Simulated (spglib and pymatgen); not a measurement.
```cif
data_H8O20Si4Zn8
_chemical_formula_sum 'Zn8 Si4 H8 O20'
_space_group_name_H-M_alt 'Imm2'
_space_group_IT_number 44
_space_group_name_Hall 'I 2 -2'
_cell_length_a 8.51610
_cell_length_b 10.88121
_cell_length_c 5.17258
_cell_angle_alpha 90.000
_cell_angle_beta 90.000
_cell_angle_gamma 90.000
loop_
_atom_site_label
_atom_site_type_symbol
_atom_site_symmetry_multiplicity
_atom_site_Wyckoff_symbol
_atom_site_fract_x
_atom_site_fract_y
_atom_site_fract_z
_atom_site_occupancy
Zn1 Zn 8 e 0.29650 0.16280 0.49660 1
Si1 Si 4 d 0.00000 0.35400 0.49170 1
H1 H 4 c 0.12400 0.00000 0.31890 1
H2 H 4 c 0.08930 0.00000 0.85290 1
O1 O 8 e 0.16000 0.29560 0.36350 1
O2 O 4 d 0.50000 0.16650 0.30540 1
O3 O 4 c 0.19630 0.00000 0.46600 1
O4 O 2 b 0.00000 0.50000 0.41080 1
O5 O 2 a 0.00000 0.00000 0.97300 1
```

Q: Decompose the zone-centre vibrations into irreducible representations and say which are IR or Raman active.

A: Point group mm2, 20 atoms in the primitive cell, 60 modes. Γ = 18A1 + 11A2 + 16B1 + 15B2. Acoustic: A1 + B1 + B2. IR active: 17A1 + 15B1 + 14B2. Raman active: 17A1 + 11A2 + 15B1 + 14B2. Silent: none. (Labels as in phonopy's character tables, standard setting.)

Structure: Materials Project mp-643814, relaxed with DFT. Analysis: spglib and pymatgen, 0.01 Å.
